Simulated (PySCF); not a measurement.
Gas-phase reaction: F2O = F2 + O

Method: PySCF energies (xtb for GFN2) plus ideal-gas RRHO corrections (1 bar). Table values come from the NASA 1993 polynomials. † marks an energy on the PBE0/def2-TZVP geometry and frequencies; other levels use their own. CCSD(T) freezes the core. 6-31G* has spherical d functions here. Open shells (unrestricted): O (multiplicity 3, electronic degeneracy 9); the rest are closed-shell singlets. GFN2 has no spin-polarisation term. Spin-orbit splitting is ignored; it lowers the true energy and changes the entropy of O. B3LYP is the form with VWN-RPA correlation. CCSD(T) isn't extrapolated to the basis-set limit; its ΔH°(298 K) is 173.5 kJ in def2-SVP and 204.4 kJ in def2-TZVPP. The harmonic model lacks anharmonicity and excited electronic states, which grow with temperature; levels with a mode under 35 cm⁻¹ are left out. The table's entry may be an old estimate for F2O (not checked at source).

ΔH° and ΔS° at 298 K: table 225 kJ, 116 J/K; B3LYP/6-31G* 234 kJ, 117 J/K; B3LYP/def2-TZVP† 231 kJ, 118 J/K; CCSD(T)/def2-SVP† 173 kJ, 118 J/K; GFN2-xTB 584 kJ, 118 J/K.

Q: With the heat capacities included, give log10 K at 500, 600, 1000, 1400, 1600 K for each.

A: 
```tsv
T (K)	table	B3LYP/6-31G*	B3LYP/def2-TZVP†	CCSD(T)/def2-SVP†	GFN2-xTB
500	-17.3	-18.2	-17.9	-11.9	-54.8
600	-13.4	-14.1	-13.8	-8.9	-44.6
1000	-5.5	-5.9	-5.7	-2.8	-24.2
1400	-2.1	-2.4	-2.3	-0.1	-15.4
1600	-1.0	-1.3	-1.2	0.7	-12.7
```
Ten kJ in ΔG° is worth 1.04 decades in K at 500 K and 0.33 at 1600 K. Holding ΔH° and ΔS° at their 298 K values would give -1.3 (table), -1.5 (B3LYP/6-31G*), -1.4 (B3LYP/def2-TZVP†) at 1600 K.
